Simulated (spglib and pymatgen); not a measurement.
**Sm(MnAl2)4 in I4/mmm**

Space group I4/mmm (No. 139); a = 8.833 Å, b = 8.833 Å, c = 4.952 Å, α = 90.00°, β = 90.00°, γ = 90.00°

```tsv
atom	site	symmetry	x	y	z
Sm	2a	4/mmm	0.0000	0.0000	0.0000
Mn	8f	..2/m	0.2500	0.2500	0.2500
Al	8j	m2m.	0.0000	0.2202	0.5000
Al	8i	m2m.	0.0000	0.3428	0.0000
```

All Al atoms are moved by 0.15 Å along [010], the rest is kept.

Task: What space group results, and how do the sites split?

Result: Orthorhombic, point group mm2 (order 4, from 16), Pearson symbol oI26. Geometry alone; nothing is said of energy. Sites in one of the equivalent settings:

Space group Imm2 (No. 44); a = 4.952 Å, b = c = 8.833 Å, α = β = γ = 90.00°

```csv
atom,site,symmetry,x,y,z
Sm,2a,mm2,0.0000,0.0000,0.0000
Mn,8e,1,0.2500,0.2500,0.2500
Al,2b,mm2,0.5000,0.0000,0.2032
Al,2b,mm2,0.0000,0.5000,0.2628
Al,4d,m..,0.0000,0.2798,0.4830
Al,2a,mm2,0.0000,0.0000,0.3258
Al,2a,mm2,0.0000,0.0000,0.6402
Al,4d,m..,0.5000,0.1572,0.4830
```

The structure is the DFT-relaxed one (GGA, GGA+U or r2SCAN) of Materials Project entry mp-972569. Worked out with spglib and pymatgen to 0.01 Å.
